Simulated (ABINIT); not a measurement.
Planning a run of ABINIT 10.8.3 on YVO4 (I4_1/amd). The input:

```
acell 3*1.0 Angstrom
rprim 
  -3.559150000000 3.559150000000 3.144650000000
  3.559150000000 -3.559150000000 3.144650000000
  3.559150000000 3.559150000000 -3.144650000000
ntypat 3
znucl 39 23 8
natom 12
typat 1 1 2 2 3 3 3 3 3 3 3 3
xred 
  0.750000000000 0.250000000000 0.500000000000
  0.000000000000 0.000000000000 0.000000000000
  0.500000000000 0.500000000000 0.000000000000
  0.250000000000 0.750000000000 0.500000000000
  0.510000000000 0.325800000000 0.184200000000
  0.075800000000 0.391600000000 0.315800000000
  0.141600000000 0.325800000000 0.815800000000
  0.075800000000 0.760000000000 0.684200000000
  0.240000000000 0.924200000000 0.315800000000
  0.674200000000 0.490000000000 0.815800000000
  0.608400000000 0.924200000000 0.684200000000
  0.674200000000 0.858400000000 0.184200000000
pp_dirpath "pseudos"
pseudos "Y.upf, V.upf, O.upf"
ecut 38
ngkpt 2 2 2
nshiftk 1
shiftk 0 0 0
kptopt 1
chksymbreak 0
istwfk *1
occopt 1
irdwfk 1
optdriver 3
nband 134
ecuteps 3.3
inclvkb 2
awtr 1
symchi 1
indata_prefix "in"
outdata_prefix "out"
tmpdata_prefix "tmp"
```

```sh
OMP_NUM_THREADS=1 mpirun -n 4 abinit run.abi > log
```

Estimate wall time and host memory on 4 MPI ranks of Arm Neoverse V1, shared host.

It took 94 s; on shared hardware allow 47 s to 3.1 min. Peak host memory was 1.9 GiB.

[Paths, hosts, dates, memory and timing lines, banners, echoed tables and standing remarks are left out of the program output.]

[Logs are printed without paths, hosts, clocks, repeated set-up lines and the standing remarks that a program may print on its own settings, such as how far it seeks lower states.]

[Runs of the session that timed out or met a known fault of the program may be left out.]

[Hosts, paths, dates, database ids (printed as entryN), source tags and the programs' standing remarks are cut or masked in the printed files.]

[G0W0 gaps are taken among the corrected bands and points alone; a level outside them can change the order at an edge.]

[Where the unnamed code stands beside ABINIT at settings called matched, ABINIT's density can come from a denser mesh and the files from another edition; pairs whose starting gaps differed by over 0.03 eV were left out, so agreement reads better than it is.]
